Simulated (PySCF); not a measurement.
All values below come from PBE-D3(BJ)/def2-TZVP // r2SCAN-D4/def2-TZVP in PySCF. Gas-phase values, no solvent. Excitations are Tamm–Dancoff values on a coarser integration grid. The basis has no diffuse functions, so Rydberg states are missing or too high.

Reference species (SMILES): `C=C(Cl)Cl` (neutral, multiplicity 1).

```
Property                                      Result
-------------------------------------------  -------
brightest of the four lowest singlets (TDA)  6.61 eV
S1 excitation (TDA)                          5.65 eV
```

Changed species: `Cl/C=C\Cl`.

Q: Predict the effect on the brightest of the four lowest singlets (TDA) and S1 excitation (TDA).

A: the brightest of the four lowest singlets (TDA) falls by 0.23 eV, to 6.38 eV; the S1 excitation (TDA) increases by 0.16 eV, to 5.81 eV.
